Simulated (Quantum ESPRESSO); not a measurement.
# How the smearing moves the magnetism of MnAu3, part 2 of 2

How much do the magnetic results of MnAu3 hang on the smearing?

Quantum ESPRESSO 7.5; LDA; plane waves with GBRV 1.5 LDA potentials, no spin-orbit coupling (settings of the first rung).

So far, largest spin moment in the atom's sphere (μB): step 2 (rung 1, start ferro +) 3.88; step 3 (smearing width 0.1 eV) 4.08; step 4 (smearing width 0.025 eV) 4.10; step 5 (occupations Gaussian, smearing width 0.136 eV) 4.11; step 6 (occupations methfessel-paxton, smearing width 0.2 eV) 4.12.

## Step 7: Rung 6, start ferro +

File pw.py:

```python
from ase import Atoms
from ase.calculators.espresso import Espresso, EspressoProfile

atoms = Atoms(['Mn', 'Au', 'Au', 'Au'],
    cell=[[4.081319, 0.0, 0.0],
         [0.0, 4.081319, 0.0],
         [0.0, 0.0, 4.081319]],
    scaled_positions=[[0.0, 0.0, 0.0],
         [0.0, 0.5, 0.5],
         [0.5, 0.0, 0.5],
         [0.5, 0.5, 0.0]],
    pbc=True,
    magmoms=[3.5, 0.0, 0.0, 0.0])
input_data = {
    'control': {'calculation': 'scf', 'prefix': 'pwscf', 'outdir': './tmp', 'disk_io': 'nowf', 'tprnfor': True, 'tstress': True},
    'system': {'ecutwfc': 40.0, 'ecutrho': 280.0, 'nbnd': 35, 'occupations': 'smearing', 'smearing': 'mv', 'degauss': 0.01469973, 'nspin': 2},
    'electrons': {'conv_thr': 8e-09, 'electron_maxstep': 150, 'mixing_beta': 0.3},
}
atoms.calc = Espresso(
    profile=EspressoProfile(command='mpirun -n 2 pw.x -nk 2', pseudo_dir='pseudo'),
    pseudopotentials={'Au': 'au_lda_v1.uspp.F.UPF', 'Mn': 'mn_lda_v1.5.uspp.F.UPF'},
    input_data=input_data,
    kpts=(8, 8, 8),
    koffset=(0, 0, 0))
energy = atoms.get_potential_energy(force_consistent=True)
print(f'free energy: {energy:.6f} eV')
print('site moments (muB):', atoms.get_magnetic_moments().round(3))
```

Command:

```console
$ OMP_NUM_THREADS=1 python3 pw.py > pw.log
```

The program printed:

```text
     [... lines left out ...]
free energy: -7563.416353 eV
site moments (muB): [4.111 0.057 0.057 0.057]
--- espresso.pwo ---
Program PWSCF v.7.5 starts
     [... lines left out ...]
     number of atoms/cell      =            4
     [... lines left out ...]
     number of electrons       =        48.00
     number of Kohn-Sham states=           35
     kinetic-energy cutoff     =      40.0000  Ry
     charge density cutoff     =     280.0000  Ry
     scf convergence threshold =      8.0E-09
     [... lines left out ...]
     48 Sym. Ops., with inversion, found
     [... lines left out ...]
     number of k points=    35  Marzari-Vanderbilt smearing, width (Ry)=  0.0147
     [... lines left out ...]
     iteration # 13     ecut=    40.00 Ry     beta= 0.30
     [... lines left out ...]
     Magnetic moment per site  (integrated on atomic sphere of radius R)
     atom   1 (R=0.292)  charge= 13.7123  magn=  4.1106
     atom   2 (R=0.292)  charge=  9.3878  magn=  0.0567
     atom   3 (R=0.292)  charge=  9.3878  magn=  0.0567
     atom   4 (R=0.292)  charge=  9.3878  magn=  0.0567
     [... lines left out ...]
     the Fermi energy is    14.7460 ev
!    total energy              =    -555.90089722 Ry
     estimated scf accuracy    <          4.7E-09 Ry
     smearing contrib. (-TS)   =      -0.00002931 Ry
     [... lines left out ...]
     total magnetization       =     4.37 Bohr mag/cell
     absolute magnetization    =     4.51 Bohr mag/cell
     convergence has been achieved in  13 iterations
     [... lines left out ...]
     Total force =     0.000000     Total SCF correction =     0.000000
     [... lines left out ...]
          total   stress  (Ry/bohr**3)                   (kbar)     P=      -90.76
     [... lines left out ...]
```

Run time: 44 s. Hardware: 2 MPI ranks of Arm Neoverse V2, shared host; peak memory 0.48 GiB.

This step gave:

| Property | Result |
| --- | --- |
| magnetization | 4.373 μB |
| final state | ferromagnetic |
| largest moment | 4.111 μB |

## Step 8: A faulty input

As a test, an input with a fault in it is run.

File pw.in:

```
&CONTROL
  calculation = 'scf'
  prefix = 'pwscf'
  outdir = './tmp'
  pseudo_dir = './pseudo'
  disk_io = 'nowf'
  tprnfor = .true.
  tstress = .true.
/
&SYSTEM
  ibrav = 0
  nat = 4
  ntyp = 2
  ecutwfc = 40
  ecutrho = 280
  nbnd = 37
  occupations = 'smearing'
  smearing = 'fd'
  degauss = 0.00999582
  nspin = 2
  starting_magnetization(1) = 0.2333
  starting_magnetization(2) = 0
  tot_charge = -4
/
&ELECTRONS
  conv_thr = 8d-09
  electron_maxstep = 75
  mixing_beta = 0.3
/
ATOMIC_SPECIES
Mn     54.9380 mn_lda_v1.5.uspp.F.UPF
Au    196.9666 au_lda_v1.uspp.F.UPF
CELL_PARAMETERS angstrom
   4.0813190000    0.0000000000    0.0000000000
   0.0000000000    4.0813190000    0.0000000000
   0.0000000000    0.0000000000    4.0813190000
ATOMIC_POSITIONS crystal
Mn      0.0000000000    0.0000000000    0.0000000000
Au      0.0000000000    0.5000000000    0.5000000000
Au      0.5000000000    0.0000000000    0.5000000000
Au      0.5000000000    0.5000000000    0.0000000000
K_POINTS automatic
8 8 8 0 0 0
```

Command:

```console
$ OMP_NUM_THREADS=1 mpirun -n 2 pw.x -nk 2 -in pw.in > pw.out
```

The program printed:

```text
[banner, memory and clock lines left out]
Program PWSCF v.7.5 starts

     Message from routine setup:
     using ibrav=0 with symmetry is DISCOURAGED, use correct ibrav instead

     bravais-lattice index     =            0
     lattice parameter (alat)  =       7.7126  a.u.
     unit-cell volume          =     458.7734 (a.u.)^3
     number of atoms/cell      =            4
     number of atomic types    =            2
     number of electrons       =        52.00
     number of Kohn-Sham states=           37
     kinetic-energy cutoff     =      40.0000  Ry
     charge density cutoff     =     280.0000  Ry
     scf convergence threshold =      8.0E-09
     mixing beta               =       0.3000
     number of iterations used =            8  plain     mixing
     Exchange-correlation= SLA  PZ   NOGX NOGC
                           (   1   1   0   0   0   0   0)

     [... lines left out ...]
     PseudoPot. # 1 for Mn read from file:
     mn_lda_v1.5.uspp.F.UPF
     Pseudo is Ultrasoft + core correction, Zval = 15.0

     PseudoPot. # 2 for Au read from file:
     au_lda_v1.uspp.F.UPF
     Pseudo is Ultrasoft + core correction, Zval = 11.0

     atomic species   valence    mass     pseudopotential
     Mn               15.00    54.93800     Mn( 1.00)
     Au               11.00   196.96660     Au( 1.00)

     Starting magnetic structure
     atomic species   magnetization
     Mn              0.233
     Au              0.000

     48 Sym. Ops., with inversion, found

   Cartesian axes

     site n.     atom                  positions (alat units)
         1        Mn     tau(   1) = (   0.0000000   0.0000000   0.0000000  )
         2        Au     tau(   2) = (   0.0000000   0.5000000   0.5000000  )
         3        Au     tau(   3) = (   0.5000000   0.0000000   0.5000000  )
         4        Au     tau(   4) = (   0.5000000   0.5000000   0.0000000  )

     number of k points=    35  Fermi-Dirac smearing, width (Ry)=  0.0100

     Dense  grid:    36257 G-vectors     FFT dimensions: (  45,  45,  45)

     Smooth grid:    15659 G-vectors     FFT dimensions: (  32,  32,  32)

     Check: negative core charge=   -0.000012
     Generating pointlists ...
     new r_m :   0.2917 (alat units)  2.2496 (a.u.) for type    1
     new r_m :   0.2917 (alat units)  2.2496 (a.u.) for type    2

     Initial potential from superposition of free atoms

     starting charge      47.4997, renormalised to      52.0000
     Starting wfcs are   40 randomized atomic wfcs

     Self-consistent Calculation

     iteration #  1     ecut=    40.00 Ry     beta= 0.30
     Davidson diagonalization with overlap
     ethr =  1.00E-02,  avg # of iterations =  4.2

     total energy              =    -547.89385315 Ry
     estimated scf accuracy    <      13.02549701 Ry

     total magnetization       =     1.21 Bohr mag/cell
     absolute magnetization    =     1.30 Bohr mag/cell

     [... further iterations left out ...]

     iteration # 14     ecut=    40.00 Ry     beta= 0.30
     Davidson diagonalization with overlap
     ethr =  1.52E-10,  avg # of iterations =  2.7

     Magnetic moment per site  (integrated on atomic sphere of radius R)
     atom   1 (R=0.292)  charge= 14.5978  magn=  2.2118
     atom   2 (R=0.292)  charge=  9.9511  magn= -0.0222
     atom   3 (R=0.292)  charge=  9.9511  magn= -0.0222
     atom   4 (R=0.292)  charge=  9.9511  magn= -0.0222

     End of self-consistent calculation

     [... lines left out ...]
     the Fermi energy is    16.9184 ev

!    total energy              =    -551.28431963 Ry
     estimated scf accuracy    <          3.6E-09 Ry
     smearing contrib. (-TS)   =      -0.01224891 Ry
     internal energy E=F+TS    =    -551.27207072 Ry

     The total energy is F=E-TS. E is the sum of the following terms:
     one-electron contribution =     -81.83107534 Ry
     hartree contribution      =      93.38299775 Ry
     xc contribution           =    -216.90349076 Ry
     ewald contribution        =    -345.92050237 Ry

     total magnetization       =     2.13 Bohr mag/cell
     absolute magnetization    =     2.48 Bohr mag/cell

     convergence has been achieved in  14 iterations

     Forces acting on atoms (cartesian axes, Ry/au):

     atom    1 type  1   force =     0.00000000    0.00000000    0.00000000
     atom    2 type  2   force =     0.00000000    0.00000000    0.00000000
     atom    3 type  2   force =     0.00000000    0.00000000    0.00000000
     atom    4 type  2   force =     0.00000000    0.00000000    0.00000000

     Total force =     0.000000     Total SCF correction =     0.000000

     Computing stress (Cartesian axis) and pressure

          total   stress  (Ry/bohr**3)                   (kbar)     P=     1900.63
   0.01292024   0.00000000   0.00000000         1900.63        0.00        0.00
   0.00000000   0.01292024   0.00000000            0.00     1900.63        0.00
   0.00000000   0.00000000   0.01292024            0.00        0.00     1900.63
```

The job ended after 51 s (2 MPI ranks; peak memory 0.42 GiB).

The run converged, but its input is faulty, so its numbers are not to be trusted.

The fault in the input: a charge that the cell can't hold.

The two runs compared:

```csv
quantity,this run,same start on sound input,difference
largest moment (μB),2.2118,4.1061,-1.89
magnetization (μB),2.133,4.373,-2.24
absolute magnetization (μB),2.481,4.509,-2.03
```

The two runs differ clearly in the magnetization: 2.13 μB against 4.37 μB.

## Step 9: Side by side

Ladder, by row:

```csv
rung,smearing (eV),state from the first start,"moment, first (μB)",CPU time (s)
1,fermi-dirac 0.3,ferromagnetic,3.881,84.44
2,fermi-dirac 0.1,ferromagnetic,4.083,88.85
3,fermi-dirac 0.025,ferromagnetic,4.101,87.56
4,gaussian 0.136,ferromagnetic,4.106,85.84
5,methfessel-paxton 0.2,ferromagnetic,4.119,84.61
6,cold 0.2,ferromagnetic,4.111,86.45
```

## Step 10: Outcome

| Quantity | Value |
| --- | --- |
| range of the largest moment, first start | 3.88 to 4.12 μB |
| range of CPU time | 84 s to 89 s |

What this shows: Between the smearings the moment of the first start moves by 0.24 μB; all share one mesh, which a narrow width needs finer.

[Logs and program files are shortened in this print: banners, set-up blocks, solver, clock and traceback lines can be left out without a mark of their own.]

[Logs are printed without paths, hosts, clocks, repeated set-up lines and the standing remarks that a program may print on its own settings, such as how far it seeks lower states.]

[Hosts, paths, dates, database ids (printed as entryN), source tags and the programs' standing remarks are cut or masked in the printed files.]

[Where a cell is said to come from a database of computed structures, the database is the Materials Project.]
